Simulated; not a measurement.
Output of an unnamed-code run (abridged):

```
WARN dft: RAYON_NUM_THREADS=1 ignored (pool sized by the plan → 1); use --threads N
Pseudopotentials: kind: paw
Pseudopotential: Pb, paw, valence charge 14
Pseudopotential: S, paw, valence charge 6
Crystal: 2 atoms, lattice volume = 51.614 Å³
Basis set: ecut = 420 eV, 965 PW (Γ), exchange–correlation on 60×60×60 points (8 copies of the dense FFT grid, shifted against one another)
Bands: 14, of which v1, the nominal top of the filled ones, is band 10 counted from 1 (9 counted from 0)
Symmetry: 8 space group operations
Space group: I4mm (ITA 107), of the structure as read, at distance tolerance 3.7e-5 Å
k-points: 40 of 343 (time reversal used)
PAW frozen core: Pb, regenerated for the run's functional, and the local potential with it
PAW frozen core: S, regenerated for the run's functional, and the local potential with it
Initial density: superposition of atomic densities (neutral atoms: chi_scale 0, normalization atom), corrected by the library's trained network
Initial wavefunctions: pseudopotential atomic-orbital guess
Eigensolver: davidson
Functional: x = pbesol(κ = 0.804, μ = 0.12345679012345678), c = pbesol(β = 0.046)
SCF iter   1: F=—  HF=-12640.934214 eV  |F-HF|=—  |Δ(HF+E_count)|=         —  Δρ=4.31e-3  dr2=1.83e-2  ethr=1.77e-3  ⟨swp⟩=6.5  Hψ=3454  notcnv=0
all-band conjugate gradients solve this SCF's bands
preconditioner: auto → none
SCF iter   2: F=—  HF=-12640.928451 eV  |F-HF|=—  |Δ(HF+E_count)|=   5.76e-3  Δρ=1.84e-3  dr2=3.40e-3  ethr=9.17e-5  ⟨swp⟩=2.1  Hψ=1068  notcnv=0
SCF iter   3: F=—  HF=-12640.927581 eV  |F-HF|=—  |Δ(HF+E_count)|=   8.70e-4  Δρ=2.85e-4  dr2=5.27e-5  ethr=1.70e-5  ⟨swp⟩=2.0  Hψ=865  notcnv=0
SCF iter   4: F=—  HF=-12640.927575 eV  |F-HF|=—  |Δ(HF+E_count)|=   5.79e-6  Δρ=2.29e-4  dr2=3.56e-5  ethr=2.64e-7  ⟨swp⟩=2.0  Hψ=960  notcnv=0
SCF iter   5: F=—  HF=-12640.927560 eV  |F-HF|=—  |Δ(HF+E_count)|=   1.44e-5  Δρ=4.22e-5  dr2=8.06e-7  ethr=1.78e-7  ⟨swp⟩=2.0  Hψ=924  notcnv=0
SCF iter   6: F=—  HF=-12640.927560 eV  |F-HF|=—  |Δ(HF+E_count)|=   2.03e-7  Δρ=2.08e-5  dr2=2.62e-7  ethr=5.00e-10  ⟨swp⟩=6.9  Hψ=3003  notcnv=0
SCF iter   7: F=-12640.927560 eV  HF=-12640.927560 eV  |F-HF|=1.15e-8  |Δ(HF+E_count)|=   1.06e-7  Δρ=5.33e-6  dr2=1.61e-8  ethr=5.00e-10  ⟨swp⟩=4.3  Hψ=1931  notcnv=0
SCF 1 converged in 7 iterations: F = -12640.927560 eV  dr2 = 1.61e-8
SCF converged after 7 iterations
Free energy (F): -12640.927560 eV
Harris-Foulkes:  -12640.927560 eV  (|F-HF|=1.15e-8)
Internal energy: -12640.927560 eV  (E = F + TS)
E sigma→0 (E₀):  -12640.927560 eV
Fermi energy:    8.638059 eV
--- Per-component energies (eV) ---
  E_band       = -54.747466
  E_kinetic    = 393.441420
  E_local      = -1214.959049  (includes V_loc(G=0)·N_el)
  E_nonlocal   = 380.834243
  E_hartree    = 471.368989
  E_xc         = -315.587503
  E_vxc        = -220.494263  (∫ρ·V_xc dr)
  E_paw        = -10837.487850  (= ΣΔE_a)
  E_vpaw       = -336.302552  (= ΣTr[D̂ρ^β])
  E_aug_tail   = 0.000051  (compensation charges beyond the density's cutoff)
  E_ewald      = -1518.661928
  E_core_change = 0.124066  (= ΣΔE_core)
  E_smearing   = -0.000000  (= −TS)
  E_closure    = -0.000000  (closes the sum)
  Σ components = -12640.927560   (vs F -12640.927560, Δ=0.00e0)
--- Forces (eV/Å), atoms counted from 1 ---
  atom   1  Pb     0.00000000     0.00000000    -0.02463163
  atom   2  S     -0.00000000     0.00000000     0.02462586
  max |Σ_I F_I| component: 5.76e-6 eV/Å
--- Stress (GPa, compression-positive) ---
       -0.297610       0.000000       0.000000
        0.000000      -0.297610       0.000000
        0.000000       0.000000      -0.192545
  P = ⅓ Tr σ = -0.2626 GPa (-2.626 kbar)
  The stress holds the Pulay correction. Without it, at fixed plane waves, as pw.x and ABINIT print it: P = -0.2765 GPa
--- Band table (eV; the first three rows and the last of 40) ---
  k-point 0: bands = ["-8.2936", "-8.2931", "-8.2931", "-8.2820", "-8.2818", "-5.2240", "2.4532", "6.2497", "6.2556", "6.2556", "13.6532", "13.6532", "13.6809", "15.0572"]
  k-point 1: bands = ["-8.2928", "-8.2920", "-8.2919", "-8.2803", "-8.2800", "-5.0457", "1.8535", "6.3063", "6.3109", "6.6970", "12.1413", "12.6768", "12.6949", "14.9900"]
  k-point 2: bands = ["-8.3048", "-8.3043", "-8.2912", "-8.2613", "-8.2610", "-4.5640", "0.6673", "6.4579", "6.4637", "7.4727", "10.3457", "11.3156", "11.3270", "15.3513"]
  k-point 39: bands = ["-8.4347", "-8.3128", "-8.2617", "-8.2346", "-8.2308", "-3.4603", "0.8734", "3.2844", "5.1171", "5.3254", "12.2028", "13.5161", "13.8426", "14.0171"]
```

The structure:

```
CELL_PARAMETERS angstrom
      0.00000     2.95515     2.95515
      2.95515     0.00000     2.95515
      2.95515     2.95515     0.00000
ATOMIC_POSITIONS crystal
  Pb 0.00846 0.00846 0.99154
  S  0.50000 0.50000 0.50000
```

Problem. Reconstruct the input of this run.

Solution. Other spellings and defaults could give the same log, and not every line can be read from it. The input that was run (DFT, PBEsol, plane waves, default PAW files made with PBE):

Input for the unnamed code:
```yaml
# PbS
crystal:
  lattice:
    - [0.000000, 2.955150, 2.955150]
    - [2.955150, 0.000000, 2.955150]
    - [2.955150, 2.955150, 0.000000]
  atoms:
    - { symbol: Pb, position_ang: [0.000000, 0.000000, 0.050001] }
    - { symbol: S, position_ang: [2.955150, 2.955150, 2.955150] }
basis:
  ecutwfc: 420.0 eV
kpoints:
  mp_grid: { grid: [7, 7, 7] }
hamiltonian:
  xc: pbesol
  pseudopotentials: { kind: paw }
scf:
  occupations: { method: fermi_dirac, width: 0.02 eV }
output:
  forces: true
  eigenvalues: true
  stress: true
```

The starting cell has typed, rounded lattice constants, without a prior relaxation at this level. Its lattice was rescaled by up to half a per cent. One atom was moved a little off its site on purpose. Spin-orbit coupling is off. The unnamed code's pressure includes its estimate of the finite-basis (Pulay) stress.

The unnamed code is an electronic-structure program.
